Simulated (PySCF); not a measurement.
Ligand exchange on a metal centre used in film growth or etching (Sc N(CH3)2-Br). Isolated molecules, 0 K electronic values unless said otherwise. One relaxed conformer stands for each flexible species; it need not be the lowest.

The charge on the central atom (meta-Löwdin) from two functionals at the same geometries (PBE-D3(BJ)/def2-SVP), both in PySCF: PBE-D3(BJ)/def2-TZVP and B3LYP-D3(BJ)/def2-TZVP. B3LYP has the VWN-RPA correlation part, as in Gaussian. 

```json
[
 {"species": "1 of 3 N(CH3)2 replaced by Br", "B3LYP-D3(BJ)/def2-TZVP (e)": "1.16"},
 {"species": "2 of 3 N(CH3)2 replaced by Br ([Sc(N(CH3)2)(Br)2])", "B3LYP-D3(BJ)/def2-TZVP (e)": "1.20"},
 {"species": "3 of 3 N(CH3)2 replaced by Br", "B3LYP-D3(BJ)/def2-TZVP (e)": "1.23"}
]
```

Q: What does PBE-D3(BJ)/def2-TZVP give for each?

A: 
- 1 of 3 N(CH3)2 replaced by Br: 1.05
- 2 of 3 N(CH3)2 replaced by Br ([Sc(N(CH3)2)(Br)2]): 1.09
- 3 of 3 N(CH3)2 replaced by Br: 1.12
Over these rows, drawn at random from the members with no instability flagged (it was tested for open shells, ions and some series alone), PBE minus B3LYP-D3(BJ): mean -0.11 e, from -0.11 e to -0.10 e.
